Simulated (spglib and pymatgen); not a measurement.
```xyz
5
Lattice="-2.0649 2.0649 5.1736 2.0649 -2.0649 5.1736 2.0649 2.0649 -5.1736" Properties=species:S:1:pos:R:3 pbc="T T T"
La     0.0000     0.0000     0.0000
Si     0.0000     0.0000     6.5088
Si     0.0000     0.0000     3.8384
Ir     2.0649     0.0000     2.5868
Ir     0.0000     2.0649     2.5868
```

Task: Reduce this cell to its standard setting and name the space group.

Result: Tetragonal, point group 4/mmm, Pearson symbol tI10; the primitive cell holds 5 atoms. Sites, in one of the equivalent choices of origin:

Space group I4/mmm (No. 139); a = b = 4.130 Å, c = 10.347 Å, α = β = γ = 90.00°

| atom | site | symmetry | x | y | z |
|---|---|---|---|---|---|
| La | 2a | 4/mmm | 0.0000 | 0.0000 | 0.0000 |
| Si | 4e | 4mm | 0.0000 | 0.0000 | 0.3710 |
| Ir | 4d | -4m2 | 0.0000 | 0.5000 | 0.2500 |

The structure is the DFT-relaxed one (GGA, GGA+U or r2SCAN) of Materials Project entry mp-3585. Analysis: spglib and pymatgen, 0.01 Å.
